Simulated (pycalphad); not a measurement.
**Freezing of Al-Sn-Zn alloys with rising Sn**

Computed with pycalphad from the COST 507 light-alloy database (1999), at 1 atm. These are 1990s assessments: newer ones move some temperatures and phases. Amounts are mole fractions of atoms.

Scheil-Gulliver runs (no diffusion in the solid, steps of 2 K) beside full equilibrium.

```tsv
alloy	liquidus (K)	Scheil, half solid (K)	Scheil, 80 % solid (K)	Scheil, invariant end (K)	liquid left at that end	equilibrium solidus (K)
Al-3.41Sn-4.59Zn (at.%)	[?]	[?]	[?]	471	[?]	[?]
Al-4.55Sn-4.59Zn (at.%)	893	870	830	471	0.05	474
Al-9.1Sn-4.59Zn (at.%)	877	852	793	471	0.11	473
Al-18.2Sn-4.59Zn (at.%)	859	833	at the invariant end	471	0.21	471
```

### Question
Fill in the missing entries.

### Answer

- Al-3.41Sn-4.59Zn (at.%), liquidus (K): 898
- Al-3.41Sn-4.59Zn (at.%), Scheil, half solid (K): 877
- Al-3.41Sn-4.59Zn (at.%), Scheil, 80 % solid (K): 838
- Al-3.41Sn-4.59Zn (at.%), liquid left at that end: 0.04
- Al-3.41Sn-4.59Zn (at.%), equilibrium solidus (K): 475
